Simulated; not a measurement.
Gas-phase reaction in SMILES: C=C(F)C(F)(F)F [2,3,3,3-tetrafluoroprop-1-ene] -> C=C(F)[C](F)F + F atom (the C-F bond at the site shown breaks; other sites are not compared here)
Geometries: B3LYP-D3(BJ)/def2-TZVP minima from the program, one conformer each, not searched for the lowest. Markedly spin-contaminated UHF reference, which strains HF, MP2 and, less, CCSD(T): C=C(F)[C](F)F.
Geometry of the first species:
SMILES: C=C(F)C(F)(F)F
```xyz
9

C      1.8358     0.7748    -0.3567
C      0.8867    -0.1272    -0.2203
F      1.1013    -1.4392    -0.3963
C     -0.5516     0.1397     0.1428
F     -0.7729     1.4505     0.3203
F     -0.8889    -0.4962     1.2785
F     -1.3818    -0.2951    -0.8212
H      1.6153     1.8191    -0.2050
H      2.8402     0.4775    -0.6210
```
Charge 0, spin multiplicity 1.

Wanted: bond dissociation energy (electronic energy difference), in kcal/mol. Correlated levels leave the core frozen unless marked. UHF or UKS for open shells. No spin-orbit coupling. No relativistic terms. CBS(X,Y): correlation extrapolated as X^-3; Hartree-Fock from the larger set.

| level | program | bond dissociation energy (kcal/mol) |
|---|---|---|
| HF/cc-pwCVTZ | unnamed code | 76.7 |
| revPBE-D3(BJ)/def2-TZVPD | unnamed code + dftd3 | 111.6 |
| revPBE/def2-TZVPD | unnamed code | 110.2 |
| r2SCAN/def2-TZVPD | unnamed code | 113.8 |
| r2SCAN-D3(BJ)/def2-TZVPD | unnamed code + dftd3 | 114.0 |
| r2SCAN-D4/def2-TZVPD | unnamed code + dftd4 | 114.0 |
| B97M-V/def2-TZVPD | unnamed code | 115.3 |

Task: What does CCSD(T)/CBS(cc-pVTZ,cc-pVQZ) give?

Result: 122.4 kcal/mol, so B97M-V/def2-TZVPD differs from it by -7.1 kcal/mol.
